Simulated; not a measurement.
**Converging the k-point mesh: KYTe₂ (R3m, 4 atoms in the cell)**

```xyz
4
Lattice="2.2544 1.3016 8.1915 -2.2544 1.3016 8.1915 0.0000 -2.6032 8.1915" Properties=species:S:1:pos:R:3 pbc="T T T"
K      0.0000     0.0000    12.3373
Y      0.0000     0.0000     0.0000
Te     0.0000     0.0000     6.4714
Te     0.0000     0.0000    18.1031
```

Method of the run: LDA (PW92), default PAW files made with PBE (plane waves).

Base settings: basis.ecutwfc = 30.9 Ry; kpoints.mp_grid.grid = 7 7 7; hamiltonian.xc = lda; hamiltonian.pseudopotentials = {kind: paw} (the program's default PAW files); scf.occupations.method = fermi_dirac; scf.occupations.width = 0.0037 Ry.

The second cell is the first with its lattice scaled by 0.98.

Only quantities that move along the ladder and can be compared are tabulated.

The count of work is k-points × plane waves × bands × iterations; it is no time. Core times come from one kind of shared machine, to one figure; runs under 30 s give none.

The starting cell comes from a database of computed structures (which also holds hypothetical and non-ambient phases and stackings), without a prior relaxation at this level. Its lattice was rescaled by up to half a per cent. One atom was moved a little off its site on purpose. Spin-orbit coupling is off. In the base run, with a pressure of about -3 GPa the cell is away from its equilibrium volume at this level. The program's pressure includes its estimate of the finite-basis (Pulay) stress.

```csv
kpoints.mp_grid.grid,free energy less the last step's (meV/atom),energy of the compressed cell less the first (meV/atom),pressure (GPa),largest difference of a force vector from the last step's (eV/Å),gap on the mesh (eV),count of work / last,core time / last (rough)
2 2 2,179.73,-9.68,-1.81,0.302,1.119,0.0060,–
3 3 3,30.19,-23.53,-2.77,0.044,1.348,0.0090,–
4 4 4,8.91,-26.18,-2.95,0.004,1.216,0.019,–
5 5 5,2.87,-27.01,-3.00,0.002,1.279,0.028,–
6 6 6,0.96,-27.34,-3.03,0.001,1.229,0.048,–
7 7 7,0.33,-27.47,-3.03,0.001,1.258,0.066,–
8 8 8,0.12,-27.52,-3.04,0.000,1.231,0.097,–
9 9 9,0.04,-27.54,-3.04,0.000,1.248,0.13,0.1
10 10 10,0.02,-27.55,-3.04,0.000,1.231,0.17,0.2
11 11 11,0.01,-27.56,-3.04,0.000,1.243,0.22,0.2
12 12 12,0.00,-27.56,-3.04,0.000,1.231,0.28,0.3
14 14 14,0.00,-27.56,-3.04,0.000,1.231,0.43,0.4
15 15 15,0.00,-27.56,-3.04,0.000,1.237,0.51,0.5
17 17 17,0.00,-27.56,-3.04,0.000,1.236,0.73,0.7
19 19 19,0.00,-27.56,-3.04,0.000,1.235,1.0,1
```

Coarsest kpoints.mp_grid.grid that holds the pressure within 0.2 GPa of the last step, with all finer ones: 4 4 4, at 0.019 of the last step's count of work; the step before is off by 0.27 GPa.

Coarsest kpoints.mp_grid.grid that holds the forces within 0.005 eV/Å of the last step, with all finer ones: 4 4 4, at 0.019 of the last step's count of work; the step before is off by 0.044 eV/Å.

The energy difference between the two cells stays within 1 meV/atom of the last step's from 5 5 5 on, the total only from 6 6 6 on: much of the error is common to both cells and cancels.

The gap on the mesh jumps up and down from mesh to mesh; it is no smooth measure of convergence.

Keys are those of the program.
